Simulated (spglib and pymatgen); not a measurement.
# BaZr(SiO₃)₃: one structure

Space group P-6c2 (No. 188); a = b = 6.8701 Å, c = 10.2055 Å, α = β = 90.00°, γ = 120.00°

```json
[
 {"atom": "Ba", "site": "2a", "symmetry": "3.2", "x": "0.0000", "y": "0.0000", "z": "0.0000"},
 {"atom": "Zr", "site": "2e", "symmetry": "3.2", "x": "0.6667", "y": "0.3333", "z": "0.0000"},
 {"atom": "Si", "site": "6k", "symmetry": "m..", "x": "0.0550", "y": "0.6086", "z": "0.2500"},
 {"atom": "O", "site": "12l", "symmetry": "1", "x": "0.4090", "y": "0.3247", "z": "0.1172"},
 {"atom": "O", "site": "6k", "symmetry": "m..", "x": "0.1389", "y": "0.4214", "z": "0.2500"}
]
```

Problem. Which lines does a powder of this crystal give with neutron radiation (λ = 1.5401 Å)?

Solution. Simulated powder pattern, neutron, λ = 1.5401 Å (kinematic, ideal powder, no thermal factors, coherent scattering alone; the 30 strongest lines at most, above 1 %, up to 2θ = 90°):

```
2θ (°)  d (Å)  I/Imax (%)         hkl
------  -----  ----------  ----------
14.87   5.950          42  (1 0 -1 0)
22.93   3.873         100  (1 0 -1 2)
27.36   3.256          46  (1 1 -2 1)
31.36   2.850          56  (1 1 -2 2)
37.15   2.417          47  (1 1 -2 3)
38.34   2.345          21  (1 0 -1 4)
40.05   2.249          24  (2 1 -3 0)
41.05   2.196          88  (2 1 -3 1)
44.17   2.048          24  (1 1 -2 4)
45.70   1.983          25  (3 0 -3 0)
46.86   1.937          56  (2 0 -2 4)
48.47   1.876          22  (2 1 -3 3)
54.32   1.687          63  (2 1 -3 4)
56.42   1.629          23  (3 1 -4 1)
58.74   1.570          18  (3 1 -4 2)
60.69   1.524          28  (1 1 -2 6)
62.36   1.487          23  (4 0 -4 0)
62.49   1.485          28  (3 1 -4 3)
65.27   1.428          26  (4 0 -4 2)
65.43   1.425          22  (2 2 -4 4)
70.03   1.342          18  (1 1 -2 7)
72.76   1.298          38  (4 1 -5 0)
73.44   1.288          29  (4 1 -5 1)
73.63   1.285          60  (4 0 -4 4)
73.75   1.283          21  (3 1 -4 5)
74.26   1.276          36      (0008)
74.87   1.267          70  (3 2 -5 3)
78.02   1.223          51  (2 1 -3 7)
79.56   1.204          18  (3 2 -5 4)
85.48   1.135          37  (3 2 -5 5)
```

The structure is the DFT-relaxed one (GGA, GGA+U or r2SCAN) of Materials Project entry mp-1214228. By spglib and pymatgen, symprec 0.01 Å.
